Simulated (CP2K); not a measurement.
Two runs for the C K edge of 4-borylpyridine. Run A: CP2K XAS_TDP, all-electron GAPW, PBEh(45%), aug-cc-pVDZ, TDA, no relativity. Run B differs in one setting.

First lines with a strength over 0.0015. A:

```tsv
atom	energy (eV)	states	strength, one atom
C2 (bonded to B and 2 C)	280.23	1	0.0281
	282.82	1	0.0295
	286.17	1	0.0032
	286.77	1	0.0018
	286.82	1	0.0021
C3 (bonded to 2 C and H), 2 alike	280.64	1	0.0445
	282.66	1	0.0085
	284.71	2	0.0119
	285.72	1	0.0033
	286.23	1	0.0018
C4 (bonded to C, N and H), 2 alike	281.58	1	0.0477
	282.87	1	0.0089
	285.29	1	0.0117
	286.30	1	0.0027
	286.85	2	0.0069
```

B:

```tsv
atom	energy (eV)	states	strength, one atom
C2 (bonded to B and 2 C)	285.90	1	0.0275
	288.50	1	0.0289
	291.85	1	0.0031
	292.45	1	0.0017
	292.50	1	0.0021
C3 (bonded to 2 C and H), 2 alike	286.31	1	0.0437
	288.34	1	0.0083
	290.38	2	0.0117
	291.39	1	0.0032
	291.90	1	0.0017
C4 (bonded to C, N and H), 2 alike	287.36	1	0.0467
	288.65	1	0.0087
	291.07	1	0.0115
	292.08	1	0.0026
	292.63	2	0.0067
```

Which was it: the basis, scalar relativity switched on, the functional, GW2X switched on?

GW2X switched on. GW2X shifts an atom's lines together and keeps their spacings. Against PBEh(45%) in aug-cc-pVDZ, the leading lines move by +5.67 eV (C2, to 285.90), +5.67 eV (C3, to 286.31) and +5.78 eV (C4, to 287.36).

Measured cost of this study's runs, whether or not they are used above (CP2K, core-level spectrum, PBEh(45%), all-electron, C5H6BN, 13 atoms, basis aug-cc-pVDZ): 2 runs, 47 s to 2 min each, on 2 threads of Arm Neoverse V1, shared host.

[Banner, clock and machine lines of the logs are left out without a mark of their own.]

[Logs are printed without paths, hosts, clocks, repeated set-up lines and the standing remarks that a program may print on its own settings, such as how far it seeks lower states.]

[Hosts, paths, dates, database ids (printed as entryN), source tags and the programs' standing remarks are cut or masked in the printed files.]
